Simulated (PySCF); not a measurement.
AlCl₂, SMILES [Cl][Al+][Cl], charge +1. The structure is a stationary point at TPSSh-D3(BJ)/def2-TZVP. The spin state was assumed, not searched. The isomer is the one that the SMILES or the coordinates give; other isomers of the formula were not compared.

PySCF 2.14.0 with TDA-B3LYP/def2-SVPD puts the lowest singlet excitations at 5.33, 5.33, 5.75, 5.75, 7.00, 7.05 eV.

Q: What are the lowest excitation roots from ADC(2)/aug-cc-pVDZ (PySCF)? (Estimate from the structure and the level; the computed values follow.)

A: 6.06, 6.06, 6.60, 6.60, 7.74, 7.79 eV. S1 differs by 0.74 eV (second minus first; roots are paired by order, and the bases may differ).
